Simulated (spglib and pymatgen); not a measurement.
Given:

```yaml
crystal:
  lattice:
    - [6.56897, -1.69983, 0.00000]
    - [6.56897, 1.69983, 0.00000]
    - [-5.09431, 0.00000, 9.46785]
  atoms:
    - { symbol: Ta, position: [0.68082, 0.68082, 0.29187] }
    - { symbol: Ta, position: [0.31918, 0.31918, 0.70813] }
    - { symbol: Pd, position: [0.00000, 0.00000, 0.00000] }
    - { symbol: Se, position: [0.21286, 0.21286, 0.12950] }
    - { symbol: Se, position: [0.78714, 0.78714, 0.87050] }
    - { symbol: Se, position: [0.66291, 0.66291, 0.53652] }
    - { symbol: Se, position: [0.33709, 0.33709, 0.46348] }
    - { symbol: Se, position: [0.01294, 0.01294, 0.23630] }
    - { symbol: Se, position: [0.98706, 0.98706, 0.76370] }
```

### Question
Find the space group, the conventional cell and the occupied Wyckoff positions.

### Answer
Monoclinic, point group 2/m, Pearson symbol mS18; the primitive cell holds 9 atoms. Sites, in one of the equivalent choices of origin:

Space group C2/m (No. 12); a = 13.1379 Å, b = 3.3997 Å, c = 10.7514 Å, α = 90.00°, β = 118.28°, γ = 90.00°

```csv
atom,site,symmetry,x,y,z
Ta,4i,m,0.1808,0.5000,0.2919
Pd,2a,2/m,0.0000,0.0000,0.0000
Se,4i,m,0.2129,0.0000,0.1295
Se,4i,m,0.3371,0.0000,0.4635
Se,4i,m,0.0129,0.0000,0.2363
```

The structure is the DFT-relaxed one (GGA, GGA+U or r2SCAN) of Materials Project entry mp-8436. (spglib and pymatgen; tolerance 0.01 Å.)
